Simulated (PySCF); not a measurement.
Gas-phase reaction: CH3CHF2 + 2 C2HF + 2 F → 3 CH2CF2

Computed with PySCF and rigid-rotor harmonic-oscillator thermochemistry at 1 bar. † marks an energy on the PBE0/def2-TZVP geometry and frequencies; other levels use their own. MP2 and CCSD(T) freeze the core. 6-31G* has spherical d functions here. Open shells (unrestricted): F (multiplicity 2, electronic degeneracy 6); the rest are closed-shell singlets. Spin-orbit splitting is ignored; it lowers the true energy and changes the entropy of F. MP2 isn't extrapolated to the basis-set limit; its ΔH°(298 K) is -902.3 kJ in def2-SVP and -930.8 kJ in def2-TZVPP. CCSD(T) isn't extrapolated to the basis-set limit; its ΔH°(298 K) is -876.5 kJ in def2-SVP and -899.5 kJ in def2-TZVPP. The harmonic model lacks anharmonicity and excited electronic states, which grow with temperature; levels with a mode under 35 cm⁻¹ are left out. Internal rotation in CH3CHF2 is treated as a harmonic vibration of one conformer, which makes the entropy rough.

ΔH° and ΔS° at 298 K: BLYP/def2-TZVP† -935 kJ, -266 J/K; CCSD(T)/def2-SVP† -877 kJ, -266 J/K; HF/6-31G* -670 kJ, -263 J/K; MP2/def2-TZVPP† -931 kJ, -266 J/K; PBE0/def2-SVP† -978 kJ, -266 J/K.

**Question.** With the heat capacities included, give log10 K (1 bar) at 800, 1600, 1800, 2000, 2500 K from BLYP/def2-TZVP†, CCSD(T)/def2-SVP†, HF/6-31G*, MP2/def2-TZVPP†, PBE0/def2-SVP†.

**Answer.** 
```tsv
T (K)	BLYP/def2-TZVP†	CCSD(T)/def2-SVP†	HF/6-31G*	MP2/def2-TZVPP†	PBE0/def2-SVP†
800	46.7	42.9	29.6	46.4	49.5
1600	15.9	14.0	7.3	15.7	17.3
1800	12.4	10.7	4.9	12.3	13.7
2000	9.7	8.2	2.9	9.6	10.8
2500	4.7	3.5	-0.7	4.7	5.7
```
